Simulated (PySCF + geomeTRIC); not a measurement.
A geometry relaxed with PBE0-D3(BJ)/def2-TZVP run with PySCF + geomeTRIC, charge 0, multiplicity 2:

```xyz
3

H      1.3744    -0.2742     0.0000
H     -1.3743    -0.2750     0.0000
Al    -0.0002     0.5495     0.0000
```

Q: Write the SMILES of this molecule.

A: `[AlH2]`
